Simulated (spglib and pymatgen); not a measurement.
Space group C2/c (No. 15); a = 7.0965 Å, b = 11.0785 Å, c = 5.1153 Å, α = γ = 90.00°, β = 130.23°

| atom | site | symmetry | x | y | z |
|---|---|---|---|---|---|
| Eu | 4e | 2 | 0.0000 | 0.3690 | 0.2500 |
| Ta | 4e | 2 | 0.0000 | 0.1007 | 0.7500 |
| O | 8f | 1 | 0.2365 | 0.0301 | 0.2056 |
| O | 8f | 1 | 0.3450 | 0.2900 | 0.3355 |

**Question.** Treat the ions as point charges Eu +3, Ta +5, O -2: what are the Madelung potentials and the lattice sum per formula unit?

**Answer.** Ewald energy -271.00 eV per EuTaO4 (-26147 kJ/mol). Potentials: Eu (4e) -32.00 V, Ta (4e) -50.90 V, O (8f at 0.236, 0.030, 0.206) 25.14 V, O (8f at 0.345, 0.290, 0.335) 22.74 V (zero of potential: the cell average). This is the point-charge term alone, without repulsion, polarisation or covalency.

Coordinates from mp-4271 of the Materials Project (computed, not measured). (spglib and pymatgen; tolerance 0.01 Å.)
